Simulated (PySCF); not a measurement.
Gas-phase reaction: 2 SiH2 + 4 Cl → 2 SiHCl2 + H2

Energies from PySCF, thermal terms from the rigid-rotor harmonic-oscillator model, ideal gas at 1 bar. † marks an energy on the PBE0/def2-TZVP geometry and frequencies; other levels use their own. CCSD(T) freezes the core. 6-31G* has spherical d functions here. Open shells (unrestricted): Cl (multiplicity 2, electronic degeneracy 6), SiHCl2 (multiplicity 2); the rest are closed-shell singlets. Spin-orbit splitting is ignored; it lowers the true energy and changes the entropy of Cl. SiHCl2: computed as isolated molecules; such fragments, hydroxides, amides, oligomers or adducts are transient or little studied in the gas. CCSD(T) isn't extrapolated to the basis-set limit; its ΔH°(298 K) is -1153.8 kJ in def2-SVP and -1264.2 kJ in def2-TZVPP. The harmonic model lacks anharmonicity and excited electronic states, which grow with temperature; levels with a mode under 35 cm⁻¹ are left out.

```
level                ΔE electronic, kJ  ΔH°(298 K), kJ  ΔS°(298 K), J/K  ΔG°(1200 K), kJ
-------------------  -----------------  --------------  ---------------  ---------------
CCSD(T)/def2-TZVPP†              -1278           -1264             -364             -827
HF/6-31G*                         -983            -969             -367             -528
PBE/def2-TZVP†                   -1391           -1377             -364             -941
r2SCAN/def2-TZVP†                -1424           -1411             -364             -974
LDA/def2-TZVP†                   -1568           -1555             -364            -1118
```
ΔH° is lowest at LDA/def2-TZVP† and highest at HF/6-31G*. No reference value is set beside these.
